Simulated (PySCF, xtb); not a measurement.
Au(CNMe) (C2H3AuN), SMILES [N+](C)#[C-]->[Au+], charge +1, multiplicity 1.

Harmonic wavenumbers (cm⁻¹) from GFN2-xTB in xtb at its own minimum, in rising order: 148, 148, 324, 330, 330, 1048, 1048, 1080, 1356, 1364, 1365, 2381, 2995, 2995, 3003.

Problem. What does PBE-D3(BJ)/def2-SVP run with PySCF 2.14.0 give at its own minimum? (The exact figures need the calculation; the answer reports its results.)

Solution. 152, 152, 357, 377, 377, 1006, 1073, 1073, 1362, 1384, 1384, 2331, 2984, 3095, 3095. Paired by order, the mean absolute difference is 34 cm⁻¹ and the zero-point energies are 28.5 and 28.9 kcal/mol.
